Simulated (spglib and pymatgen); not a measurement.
```cif
data_Cr4La4O12
_chemical_formula_sum 'La4 Cr4 O12'
_space_group_name_H-M_alt 'Pnma'
_space_group_IT_number 62
_space_group_name_Hall '-P 2ac 2n'
_cell_length_a 5.50572
_cell_length_b 7.78599
_cell_length_c 5.51975
_cell_angle_alpha 90.000
_cell_angle_beta 90.000
_cell_angle_gamma 90.000
loop_
_space_group_symop_operation_xyz
  'x, y, z'
  '-x, -y, -z'
  '-x+1/2, -y, z+1/2'
  'x+1/2, y, -z+1/2'
  'x+1/2, -y+1/2, -z+1/2'
  '-x+1/2, y+1/2, z+1/2'
  '-x, y+1/2, -z'
  'x, -y+1/2, z'
loop_
_atom_site_label
_atom_site_type_symbol
_atom_site_symmetry_multiplicity
_atom_site_Wyckoff_symbol
_atom_site_fract_x
_atom_site_fract_y
_atom_site_fract_z
_atom_site_occupancy
La1 La 4 c 0.02882 0.75000 0.49442 1
Cr1 Cr 4 a 0.00000 0.00000 0.00000 1
O1 O 8 d 0.21750 0.03851 0.71790 1
O2 O 4 c 0.01191 0.25000 0.07214 1
```

Problem. Decompose the zone-centre vibrations into irreducible representations and say which are IR or Raman active.

Solution. Point group mmm, 20 atoms in the primitive cell, 60 modes. Γ = 7Ag + 5B1g + 7B2g + 5B3g + 8Au + 10B1u + 8B2u + 10B3u. Acoustic: B1u + B2u + B3u. IR active: 9B1u + 7B2u + 9B3u. Raman active: 7Ag + 5B1g + 7B2g + 5B3g. Silent: 8Au. (Labels as in phonopy's character tables, standard setting.)

The structure is the DFT-relaxed one (GGA, GGA+U or r2SCAN) of Materials Project entry mp-19281. (spglib and pymatgen; tolerance 0.01 Å.)
